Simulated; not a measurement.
This triplet lies 0.62 eV below the relaxed singlet at the level frozen-core CCSD(T)/cc-pVTZ // PBE0-D3(BJ)/def2-TZVP.

Method: the program with PBE0-D3(BJ)/def2-TZVP. No frequencies were computed at this level.

Input for the program:
```yaml
crystal:
  periodic: [false, false, false]
  atoms:
    - { symbol: Al, position_ang: [-0.758359, 0.035117, 0.005282] }
    - { symbol: C, position_ang: [1.15226, -0.057565, -0.010384] }
    - { symbol: Cl, position_ang: [2.78116, -0.127074, -0.017253] }
    - { symbol: H, position_ang: [-1.649995, -1.225927, -0.068327] }
    - { symbol: H, position_ang: [-1.525065, 1.37545, 0.090681] }
basis:
  gaussian: { orbitals: def2-tzvp }
hamiltonian:
  xc: pbe0
  dispersion: d3bj
relax:
  max_steps: 150
magnetization:
  spin_polarized: true
  initial_magnetization: 2
```

Output:

```
Functional definition: PBE0
815 factors; their error is unknown
mean field evaluation 1: about -20173.6861 eV, gradient 2.8e1 eV
mean field evaluation 2: about -20168.7199 eV, gradient 4.1e1 eV
mean field evaluation 4: about -20177.9483 eV, gradient 1.4e0 eV
mean field evaluation 8: about -20177.9627 eV, gradient 4.5e-2 eV
mean field evaluation 16: about -20178.0157 eV, gradient 1.0e-5 eV
mean field -20178.01566183 eV, -741.5283984221 hartree, gradient 1.0e-5 eV, S^2 2.011523; 0 other end points of the search recorded, 0 dependent functions left out
reference -20178.01569336 eV, -741.5283995807 hartree; 20, 18 occupied and 97, 99 virtual orbitals, 815 factors
relax step   1: F+E_penalty+E_count = -20178.09040305 eV  Δ(F+E_penalty+E_count) = +0.000e0 eV  max|allowed force component| = 7.491e-1 eV/Å  Δτ_max = 0.0000 Å  (29 SCF iters, accepted)
these checks for a lower state are left out or cut short: starts, cluster_reference, orbital_swaps, neighbouring_geometries, increment
815 factors; their error is unknown
mean field -20178.07215742 eV, -741.5304745967 hartree, gradient 2.3e-5 eV, S^2 2.011252; 0 other end points of the search recorded, 0 dependent functions left out
reference -20178.07218881 eV, -741.5304757503 hartree; 20, 18 occupied and 97, 99 virtual orbitals, 815 factors
relax step   2: F+E_penalty+E_count = -20178.14744024 eV  Δ(F+E_penalty+E_count) = -5.704e-2 eV  max|allowed force component| = 2.420e-1 eV/Å  Δτ_max = 0.1087 Å  (31 SCF iters, accepted)
these checks for a lower state are left out or cut short: starts, cluster_reference, orbital_swaps, neighbouring_geometries, increment
815 factors; their error is unknown
mean field -20178.07332216 eV, -741.5305174002 hartree, gradient 2.5e-5 eV, S^2 2.011171; 0 other end points of the search recorded, 0 dependent functions left out
reference -20178.07335354 eV, -741.5305185534 hartree; 20, 18 occupied and 97, 99 virtual orbitals, 815 factors
relax step   3: F+E_penalty+E_count = -20178.14867669 eV  Δ(F+E_penalty+E_count) = -1.236e-3 eV  max|allowed force component| = 6.307e-2 eV/Å  Δτ_max = 0.0066 Å  (33 SCF iters, accepted)
these checks for a lower state are left out or cut short: starts, cluster_reference, orbital_swaps, neighbouring_geometries, increment
815 factors; their error is unknown
mean field evaluation 32: about -20178.0209 eV, gradient 1.2e-1 eV
mean field -20178.07339015 eV, -741.5305198987 hartree, gradient 1.2e-5 eV, S^2 2.011139; 0 other end points of the search recorded, 0 dependent functions left out
reference -20178.07342153 eV, -741.5305210517 hartree; 20, 18 occupied and 97, 99 virtual orbitals, 815 factors
relax step   4: F+E_penalty+E_count = -20178.14877631 eV  Δ(F+E_penalty+E_count) = -9.961e-5 eV  max|allowed force component| = 1.372e-2 eV/Å  Δτ_max = 0.0024 Å  (25 SCF iters, accepted)
these checks for a lower state are left out or cut short: starts, cluster_reference, orbital_swaps, neighbouring_geometries, increment
815 factors; their error is unknown
mean field -20178.07339879 eV, -741.5305202161 hartree, gradient 2.5e-5 eV, S^2 2.011127; 0 other end points of the search recorded, 0 dependent functions left out
reference -20178.07343016 eV, -741.5305213690 hartree; 20, 18 occupied and 97, 99 virtual orbitals, 815 factors
relax step   5: F+E_penalty+E_count = -20178.14879693 eV  Δ(F+E_penalty+E_count) = -2.062e-5 eV  max|allowed force component| = 2.893e-2 eV/Å  Δτ_max = 0.0048 Å  (32 SCF iters, accepted)
these checks for a lower state are left out or cut short: starts, cluster_reference, orbital_swaps, neighbouring_geometries, increment
815 factors; their error is unknown
mean field -20178.07343058 eV, -741.5305213844 hartree, gradient 2.5e-5 eV, S^2 2.011123; 0 other end points of the search recorded, 0 dependent functions left out
reference -20178.07346195 eV, -741.5305225372 hartree; 20, 18 occupied and 97, 99 virtual orbitals, 815 factors
relax step   6: F+E_penalty+E_count = -20178.14883331 eV  Δ(F+E_penalty+E_count) = -3.638e-5 eV  max|allowed force component| = 4.108e-2 eV/Å  Δτ_max = 0.0051 Å  (32 SCF iters, accepted)
these checks for a lower state are left out or cut short: starts, cluster_reference, orbital_swaps, neighbouring_geometries, increment
815 factors; their error is unknown
mean field -20178.07350758 eV, -741.5305242140 hartree, gradient 2.5e-5 eV, S^2 2.011116; 0 other end points of the search recorded, 0 dependent functions left out
reference -20178.07353894 eV, -741.5305253666 hartree; 20, 18 occupied and 97, 99 virtual orbitals, 815 factors
relax step   7: F+E_penalty+E_count = -20178.14891837 eV  Δ(F+E_penalty+E_count) = -8.507e-5 eV  max|allowed force component| = 6.187e-2 eV/Å  Δτ_max = 0.0082 Å  (31 SCF iters, accepted)
these checks for a lower state are left out or cut short: starts, cluster_reference, orbital_swaps, neighbouring_geometries, increment
815 factors; their error is unknown
mean field evaluation 64: about -20178.0737 eV, gradient 2.5e-5 eV
mean field -20178.07372775 eV, -741.5305323053 hartree, gradient 2.5e-5 eV, S^2 2.011103; 0 other end points of the search recorded, 0 dependent functions left out
reference -20178.07375911 eV, -741.5305334575 hartree; 20, 18 occupied and 97, 99 virtual orbitals, 815 factors
relax step   8: F+E_penalty+E_count = -20178.14915529 eV  Δ(F+E_penalty+E_count) = -2.369e-4 eV  max|allowed force component| = 9.867e-2 eV/Å  Δτ_max = 0.0147 Å  (30 SCF iters, accepted)
these checks for a lower state are left out or cut short: starts, cluster_reference, orbital_swaps, neighbouring_geometries, increment
815 factors; their error is unknown
mean field -20178.07464830 eV, -741.5305661348 hartree, gradient 1.3e-5 eV, S^2 2.011073; 0 other end points of the search recorded, 0 dependent functions left out
reference -20178.07467962 eV, -741.5305672859 hartree; 20, 18 occupied and 97, 99 virtual orbitals, 815 factors
relax step   9: F+E_penalty+E_count = -20178.15011786 eV  Δ(F+E_penalty+E_count) = -9.626e-4 eV  max|allowed force component| = 1.577e-1 eV/Å  Δτ_max = 0.0328 Å  (32 SCF iters, accepted)
these checks for a lower state are left out or cut short: starts, cluster_reference, orbital_swaps, neighbouring_geometries, increment
815 factors; their error is unknown
mean field -20178.08052947 eV, -741.5307822638 hartree, gradient 8.5e-6 eV, S^2 2.011027; 0 other end points of the search recorded, 0 dependent functions left out
reference -20178.08056081 eV, -741.5307834154 hartree; 20, 18 occupied and 97, 99 virtual orbitals, 815 factors
relax step  10: F+E_penalty+E_count = -20178.15610961 eV  Δ(F+E_penalty+E_count) = -5.992e-3 eV  max|allowed force component| = 5.875e-2 eV/Å  Δτ_max = 0.0978 Å  (32 SCF iters, accepted)
these checks for a lower state are left out or cut short: starts, cluster_reference, orbital_swaps, neighbouring_geometries, increment
815 factors; their error is unknown
mean field -20178.02629168 eV, -741.5287890616 hartree, gradient 2.5e-5 eV, S^2 2.010813; 0 other end points of the search recorded, 0 dependent functions left out
reference -20178.02632299 eV, -741.5287902124 hartree; 20, 18 occupied and 97, 99 virtual orbitals, 815 factors
relax step  11: F+E_penalty+E_count = -20178.10207819 eV  Δ(F+E_penalty+E_count) = +5.403e-2 eV  max|allowed force component| = 1.449e0 eV/Å  Δτ_max = 0.1982 Å  (33 SCF iters, rejected (line search))
these checks for a lower state are left out or cut short: starts, cluster_reference, orbital_swaps, neighbouring_geometries, increment
815 factors; their error is unknown
mean field -20178.09212756 eV, -741.5312084856 hartree, gradient 2.6e-5 eV, S^2 2.010773; 0 other end points of the search recorded, 0 dependent functions left out
reference -20178.09215878 eV, -741.5312096329 hartree; 20, 18 occupied and 97, 99 virtual orbitals, 815 factors
relax step  12: F+E_penalty+E_count = -20178.16804212 eV  Δ(F+E_penalty+E_count) = -1.193e-2 eV  max|allowed force component| = 1.207e-1 eV/Å  Δτ_max = 0.0990 Å  (30 SCF iters, accepted)
these checks for a lower state are left out or cut short: starts, cluster_reference, orbital_swaps, neighbouring_geometries, increment
815 factors; their error is unknown
mean field evaluation 96: about -20178.0429 eV, gradient 5.6e-2 eV
mean field -20178.09509407 eV, -741.5313175030 hartree, gradient 2.2e-5 eV, S^2 2.010634; 0 other end points of the search recorded, 0 dependent functions left out
reference -20178.09512522 eV, -741.5313186477 hartree; 20, 18 occupied and 97, 99 virtual orbitals, 815 factors
relax step  13: F+E_penalty+E_count = -20178.17119717 eV  Δ(F+E_penalty+E_count) = -3.155e-3 eV  max|allowed force component| = 3.430e-2 eV/Å  Δτ_max = 0.0493 Å  (31 SCF iters, accepted)
these checks for a lower state are left out or cut short: starts, cluster_reference, orbital_swaps, neighbouring_geometries, increment
815 factors; their error is unknown
mean field -20178.09393985 eV, -741.5312750863 hartree, gradient 7.7e-6 eV, S^2 2.010550; 0 other end points of the search recorded, 0 dependent functions left out
reference -20178.09397094 eV, -741.5312762287 hartree; 20, 18 occupied and 97, 99 virtual orbitals, 815 factors
relax step  14: F+E_penalty+E_count = -20178.17053744 eV  Δ(F+E_penalty+E_count) = +6.597e-4 eV  max|allowed force component| = 2.204e-1 eV/Å  Δτ_max = 0.0819 Å  (32 SCF iters, rejected (line search))
these checks for a lower state are left out or cut short: starts, cluster_reference, orbital_swaps, neighbouring_geometries, increment
815 factors; their error is unknown
mean field -20178.09618217 eV, -741.5313574899 hartree, gradient 2.1e-5 eV, S^2 2.010593; 0 other end points of the search recorded, 0 dependent functions left out
reference -20178.09621327 eV, -741.5313586327 hartree; 20, 18 occupied and 97, 99 virtual orbitals, 815 factors
relax step  15: F+E_penalty+E_count = -20178.17252403 eV  Δ(F+E_penalty+E_count) = -1.327e-3 eV  max|allowed force component| = 9.855e-3 eV/Å  Δτ_max = 0.0410 Å  (31 SCF iters, accepted)
815 factors; their error is unknown
mean field evaluation 128: about -20178.0962 eV, gradient 5.3e-3 eV
mean field -20178.09618217 eV, -741.5313574899 hartree, gradient 2.2e-5 eV, S^2 2.010593; 1 other end points of the search recorded, 0 dependent functions left out
reference -20178.09621327 eV, -741.5313586327 hartree; 20, 18 occupied and 97, 99 virtual orbitals, 815 factors
Total energy: -20178.17255513 eV, -741.5341641444 hartree
Atom 0 at    -0.762445    -0.015434     0.001932 Å, force     0.009855     0.002354    -0.000011 eV/Å
Atom 1 at     1.104712    -0.361354    -0.022240 Å, force    -0.007614    -0.003097    -0.000480 eV/Å
Atom 2 at     2.655814     0.172412    -0.000569 Å, force    -0.007779     0.001484     0.000346 eV/Å
Atom 3 at    -1.713841    -1.272807    -0.060327 Å, force     0.002861    -0.004401    -0.000068 eV/Å
Atom 4 at    -1.284239     1.477183     0.081204 Å, force     0.002676     0.003661     0.000214 eV/Å
Dipole moment:     0.011430     0.064798     0.003302 e Å
```

Cost: roughly 40 core-seconds.
